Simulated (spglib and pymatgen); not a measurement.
Here is the system:

```yaml
crystal:
  lattice:
    - [9.28175, 0.00000, 0.00000]
    - [-4.64087, 8.03823, 0.00000]
    - [0.00000, 0.00000, 6.07891]
  atoms:
    - { symbol: Ag, position: [0.01790, 0.66870, 0.49500] }
    - { symbol: Ag, position: [0.33130, 0.34920, 0.49500] }
    - { symbol: Ag, position: [0.65080, 0.98210, 0.49500] }
    - { symbol: Ag, position: [0.66870, 0.01790, 0.99500] }
    - { symbol: Ag, position: [0.34920, 0.33130, 0.99500] }
    - { symbol: Ag, position: [0.98210, 0.65080, 0.99500] }
    - { symbol: Ag, position: [0.30310, 0.96910, 0.28190] }
    - { symbol: Ag, position: [0.03090, 0.33400, 0.28190] }
    - { symbol: Ag, position: [0.66600, 0.69690, 0.28190] }
    - { symbol: Ag, position: [0.96910, 0.30310, 0.78190] }
    - { symbol: Ag, position: [0.33400, 0.03090, 0.78190] }
    - { symbol: Ag, position: [0.69690, 0.66600, 0.78190] }
    - { symbol: C, position: [0.00000, 0.00000, 0.87780] }
    - { symbol: C, position: [0.00000, 0.00000, 0.37780] }
    - { symbol: C, position: [0.33333, 0.66667, 0.72700] }
    - { symbol: C, position: [0.66667, 0.33333, 0.22700] }
    - { symbol: C, position: [0.66667, 0.33333, 0.71300] }
    - { symbol: C, position: [0.33333, 0.66667, 0.21300] }
    - { symbol: O, position: [0.92190, 0.84010, 0.37730] }
    - { symbol: O, position: [0.15990, 0.08180, 0.37730] }
    - { symbol: O, position: [0.91820, 0.07810, 0.37730] }
    - { symbol: O, position: [0.84010, 0.92190, 0.87730] }
    - { symbol: O, position: [0.08180, 0.15990, 0.87730] }
    - { symbol: O, position: [0.07810, 0.91820, 0.87730] }
    - { symbol: O, position: [0.41880, 0.82660, 0.21350] }
    - { symbol: O, position: [0.17340, 0.59220, 0.21350] }
    - { symbol: O, position: [0.40780, 0.58120, 0.21350] }
    - { symbol: O, position: [0.82660, 0.41880, 0.71350] }
    - { symbol: O, position: [0.59220, 0.17340, 0.71350] }
    - { symbol: O, position: [0.58120, 0.40780, 0.71350] }
    - { symbol: O, position: [0.73070, 0.23760, 0.22870] }
    - { symbol: O, position: [0.76240, 0.49310, 0.22870] }
    - { symbol: O, position: [0.50690, 0.26930, 0.22870] }
    - { symbol: O, position: [0.23760, 0.73070, 0.72870] }
    - { symbol: O, position: [0.49310, 0.76240, 0.72870] }
    - { symbol: O, position: [0.26930, 0.50690, 0.72870] }
```

Q: Find the space group, the conventional cell and the occupied Wyckoff positions.

A: Trigonal, point group 3m, Pearson symbol hP36; the primitive cell holds 36 atoms. Sites, in one of the equivalent choices of origin:

Space group P31c (No. 159); a = b = 9.2817 Å, c = 6.0789 Å, α = β = 90.00°, γ = 120.00°

| atom | site | symmetry | x | y | z |
|---|---|---|---|---|---|
| Ag | 6c | 1 | 0.3313 | 0.3492 | 0.4950 |
| Ag | 6c | 1 | 0.0309 | 0.3340 | 0.2819 |
| C | 2a | 3.. | 0.0000 | 0.0000 | 0.3778 |
| C | 2b | 3.. | 0.6667 | 0.3333 | 0.2270 |
| C | 2b | 3.. | 0.3333 | 0.6667 | 0.2130 |
| O | 6c | 1 | 0.1599 | 0.0818 | 0.3773 |
| O | 6c | 1 | 0.1734 | 0.5922 | 0.2135 |
| O | 6c | 1 | 0.5069 | 0.2693 | 0.2287 |

Coordinates from mp-560717 of the Materials Project (computed, not measured). Analysis: spglib and pymatgen, 0.01 Å.
